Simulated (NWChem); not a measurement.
System meant: CH3F3Hf; SMILES [CH3][Hf]([F])([F])[F]

Here is an NWChem input.

```
start job
memory heap 200 mb stack 900 mb global 1100 mb
geometry units angstroms noautoz
  Hf     0.000000     0.000000     0.083846
  F      1.298743     1.305714     0.586924
  F      0.481410    -1.777601     0.586924
  F     -1.780153     0.471887     0.586924
  C      0.000000     0.000000    -2.112172
  H      0.994261    -0.264726    -2.513590
  H     -0.267871     0.993418    -2.513590
  H     -0.726390    -0.728692    -2.513590
end
basis spherical
  * library def2-svp
end
dft
  xc xpbe96 cpbe96
  iterations 150
  mulliken
end
task dft energy
```

End of the output:

```
          Convergence Information
          -----------------------
          Convergence aids based upon iterative change in
          total energy or number of iterations.
          Levelshifting, if invoked, occurs when the
          HOMO/LUMO gap drops below (HL_TOL):  1.00D-02
          DIIS, if invoked, will attempt to extrapolate
          using up to (NFOCK): 10 stored Fock matrices.

                    Damping( 0%)  Levelshifting(0.5)       DIIS
                  --------------- ------------------- ---------------
          dE  on:    start            ASAP                start
          dE off:    2 iters        150 iters           150 iters

      Screening Tolerance Information
      -------------------------------
          Density screening/tol_rho:  1.00D-10
          AO Gaussian exp screening on grid/accAOfunc:  14
          CD Gaussian exp screening on grid/accCDfunc:  20
          XC Gaussian exp screening on grid/accXCfunc:  20
          Schwarz screening/accCoul:  1.00D-08

      Superposition of Atomic Density Guess
      -------------------------------------

      charge =      72.0 Hf (Hafnium)

      symmetry species            s     p     d     f
      number of basis functions = 7     6     5     1
      number of cont. functions = 6     3     2     1
      number of closed shells   = 6     4     2     1
      number of open shells     = 0     0     1     0
      open shell occupation     = 0     0     2     0
 ------------------------------------------------------------------------
 atomscf:atomd: error in atom scf                   0
 ------------------------------------------------------------------------
 ------------------------------------------------------------------------
  current input line :
    21: task dft energy
 ------------------------------------------------------------------------
 ------------------------------------------------------------------------
 This error has not yet been assigned to a category
 ------------------------------------------------------------------------
 For more information see the NWChem manual at https://nwchemgit.github.io

0:atomscf:atomd: error in atom scf:Received an Error in Communication
```

Question: What is wrong, and how is it mended?

Answer: The run crashed. Cause: the def2 basis of a heavy element holds valence functions alone and wants its effective core potential (without it all electrons must fit into that basis). This input runs:
```
start job
memory heap 200 mb stack 900 mb global 1100 mb
geometry units angstroms noautoz
  Hf     0.000000     0.000000     0.083846
  F      1.298743     1.305714     0.586924
  F      0.481410    -1.777601     0.586924
  F     -1.780153     0.471887     0.586924
  C      0.000000     0.000000    -2.112172
  H      0.994261    -0.264726    -2.513590
  H     -0.267871     0.993418    -2.513590
  H     -0.726390    -0.728692    -2.513590
end
basis spherical
  * library def2-svp
end
ecp
  Hf library def2-ecp
end
dft
  xc xpbe96 cpbe96
  iterations 150
  mulliken
end
task dft energy
```
It converges to -387.14139 Ha (PBE/def2-SVP with def2 effective core potentials on Hf).
